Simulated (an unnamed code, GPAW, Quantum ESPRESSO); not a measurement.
## One structure in several programs: CoIr (P1, 2 atoms in the cell)

Self-consistent single point.

```
CoIr
1.0
    2.67464     0.00000     0.00000
   -1.33732     2.31631     0.00000
    0.00000     0.00000     4.10252
Co Ir
1 1
Direct
  0.99412   0.00164   0.98829
  0.67255   0.33169   0.51171
```
Moments meant for the start (each program seeds them in its own way; μB, in the order of the atoms Co Ir): 3.0 0.0.

Shared settings, as the unnamed code writes them: kpoints.mp_grid.grid = 7 7 4; scf.occupations.method = gaussian; scf.occupations.width = 0.2 eV. Potentials and cutoffs stand in the table.

```json
[
 {"code": "Quantum ESPRESSO", "model": "LDA (PZ), GBRV 1.5 ultrasoft (LDA) pseudopotentials", "pressure (GPa)": "-11.75", "largest force (eV/Å)": "1.105", "size of the net moment (μB/atom)": "0.81", "cutoff": "50 Ry"},
 {"code": "unnamed code", "model": "LDA (PW92), PAW files made with PBE", "pressure (GPa)": "-13.39", "largest force (eV/Å)": "1.063", "size of the net moment (μB/atom)": "0.64", "cutoff": "default"},
 {"code": "GPAW", "model": "LDA (Perdew-Wang 92), GPAW PAW datasets LDA (gpaw-data 1.0.1)", "pressure (GPa)": "-13.98", "largest force (eV/Å)": "1.065", "size of the net moment (μB/atom)": "0.62", "cutoff": "850 eV"}
]
```

The net moments differ, which can mean other magnetic states; other values may part for that reason too.

On the unnamed code's run: spin-orbit coupling is off. With one magnetic atom in the cell only a parallel order is possible.

The spread over the programs that give each value: pressure within 2.23 GPa; largest force within 0.042 eV/Å; size of the net moment within 0.19 μB/atom.

The unnamed code's pressure is given at a fixed set of plane waves, as the other plane-wave codes print theirs; with its correction for the finite basis it is -13.31 GPa. The same LDA comes in different parametrisations, which differ slightly. In the pressure, Quantum ESPRESSO (by 1.65) lies more than 1 GPa from the median of the plane-wave programs.

On the base mesh (9 9 5) the same programs gave: the unnamed code pressure -11.72 GPa; Quantum ESPRESSO pressure -10.81 GPa; GPAW pressure -12.25 GPa.

The values differ from the base mesh's, so the mesh still matters here: the table compares the programs at equal settings.

The starting cell comes from a database of computed structures (which also holds hypothetical and non-ambient phases and stackings), without a prior relaxation at this level. Its atoms were displaced at random from the sites of space group no. 187.

Keys are those of the unnamed code.
